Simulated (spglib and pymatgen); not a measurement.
Space group Immm (No. 71); a = 4.254 Å, b = 9.847 Å, c = 12.402 Å, α = 90.00°, β = 90.00°, γ = 90.00°

```csv
atom,site,symmetry,x,y,z
Dy,2a,mmm,0.0000,0.0000,0.0000
Dy,4i,mm2,0.0000,0.0000,0.3083
Ga,2d,mmm,0.0000,0.5000,0.0000
Ga,8l,m..,0.0000,0.3706,0.3420
Ga,8l,m..,0.0000,0.2825,0.1370
Pt,4h,m2m,0.0000,0.1985,0.5000
```

Q: List all atoms of the conventional cell.

A: 28 atoms, in fractional coordinates:

```csv
atom,x,y,z
Dy,0.0000,0.0000,0.0000
Dy,0.5000,0.5000,0.5000
Dy,0.0000,0.0000,0.3083
Dy,0.0000,0.0000,0.6917
Dy,0.5000,0.5000,0.1917
Dy,0.5000,0.5000,0.8083
Ga,0.0000,0.5000,0.0000
Ga,0.5000,0.0000,0.5000
Ga,0.0000,0.3706,0.3420
Ga,0.0000,0.3706,0.6580
Ga,0.0000,0.6294,0.3420
Ga,0.0000,0.6294,0.6580
Ga,0.5000,0.1294,0.1580
Ga,0.5000,0.1294,0.8420
Ga,0.5000,0.8706,0.1580
Ga,0.5000,0.8706,0.8420
Ga,0.0000,0.2825,0.1370
Ga,0.0000,0.2825,0.8630
Ga,0.0000,0.7175,0.1370
Ga,0.0000,0.7175,0.8630
Ga,0.5000,0.2175,0.3630
Ga,0.5000,0.2175,0.6370
Ga,0.5000,0.7825,0.3630
Ga,0.5000,0.7825,0.6370
Pt,0.0000,0.1985,0.5000
Pt,0.0000,0.8015,0.5000
Pt,0.5000,0.3015,0.0000
Pt,0.5000,0.6985,0.0000
```

The structure is the DFT-relaxed one (GGA, GGA+U or r2SCAN) of Materials Project entry mp-1104450. Worked out with spglib and pymatgen to 0.01 Å.
